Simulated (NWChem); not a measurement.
CH$_{4}$ClGaO; SMILES [CH3][Ga]([OH])[Cl]

```xyz
8

Ga    -0.0301    -0.3114     0.0001
Cl     0.1560     1.8437     0.0000
C      1.4912    -1.5154    -0.0001
H      2.1063    -1.3426    -0.8953
H      1.1470    -2.5586     0.0092
H      2.1175    -1.3300     0.8847
O     -1.7081    -0.8957    -0.0001
H     -2.3723    -0.1983    -0.0005
```
Atoms are numbered in this order, from 1.

All runs: NWChem. Structure relaxed at the PBE0/def2-SVP level.

For level TPSS/3-21G:

highest occupied level (eV): -6.98
orbital gap (eV): 5.98
dipole (D): 1.70

Q: Estimate the same quantities for level TPSS/STO-3G.

A: The highest occupied level (eV) is -0.26 and the orbital gap (eV) is 0.37. The dipole (D) is 2.00.
